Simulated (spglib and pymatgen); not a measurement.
Total pair distribution g(r) of the ideal crystal, all pairs weighted alike, broadened by a Gaussian of σ = 0.08 Å:

(r (Å), g(r)): (2.0, 0.00); (2.1, 0.17); (2.2, 1.63); (2.3, 3.47); (2.4, 1.63); (2.5, 0.17); (2.6, 0.00); (2.7, 0.00); (2.8, 0.00); (2.9, 0.00); (3.0, 0.05); (3.1, 1.08); (3.2, 5.44); (3.3, 6.01); (3.4, 1.46); (3.5, 0.08); (3.6, 0.00); (3.7, 0.00); (3.8, 0.09); (3.9, 0.83); (4.0, 1.55); (4.1, 0.61); (4.2, 0.05); (4.3, 0.00); (4.4, 0.08); (4.5, 0.89); (4.6, 2.16); (4.7, 1.14); (4.8, 0.13); (4.9, 0.02); (5.0, 0.46); (5.1, 2.26); (5.2, 2.36); (5.3, 0.52); (5.4, 0.07); (5.5, 0.91); (5.6, 3.98); (5.7, 3.70); (5.8, 0.73); (5.9, 0.03); (6.0, 0.00)

**Question.** To which candidate does the pair distribution belong?
(A) Rb2NaScF6, Fm-3m (No. 225), a = b = c = 8.7491 Å, α = β = γ = 90.00°
(B) Rb2NaCrF6, Fm-3m (No. 225), a = b = c = 8.5919 Å, α = β = γ = 90.00°
(C) Rb2NaCeF6, Fm-3m (No. 225), a = b = c = 9.2224 Å, α = β = γ = 90.00°
(D) Rb2NaPdF6, I4/mmm (No. 139), a = b = 6.0988 Å, c = 9.0008 Å, α = β = γ = 90.00°

**Answer.** C, Rb2NaCeF6, Fm-3m (No. 225), a = b = c = 9.2224 Å, α = β = γ = 90.00°

Other candidates: Rb2NaCrF6, DFT-relaxed, Materials Project mp-560936; Rb2NaScF6, DFT-relaxed, Materials Project mp-1113669; Rb2NaPdF6, DFT-relaxed, Materials Project mp-1205865.

Structure: Materials Project mp-1110664, relaxed with DFT. Worked out with spglib and pymatgen to 0.01 Å.
